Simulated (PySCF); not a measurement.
```xyz
8

N      1.0927    -0.2772    -0.2708
C     -0.2403    -0.1088     0.1156
O     -1.0682    -1.2027     0.2424
C     -0.7089     1.0817     0.4341
O     -1.0743     2.1513     0.7108
H      1.7814    -0.3014     0.4669
H      1.4017     0.2529    -1.0690
H     -1.1841    -1.5958    -0.6300
```

Charge 0, multiplicity 1.

Question: Give the Mulliken and meta-Löwdin atomic charges from B3LYP-D3(BJ)/def2-TZVP // PBE0-D4/def2-TZVP run with PySCF.

Answer: 
```tsv
atom	Mulliken (e)	meta-Löwdin (e)
N1	-0.48	-0.47
C2	0.09	0.08
O3	-0.41	-0.50
C4	0.19	0.36
O5	-0.16	-0.29
H6	0.23	0.24
H7	0.24	0.24
H8	0.31	0.34
```
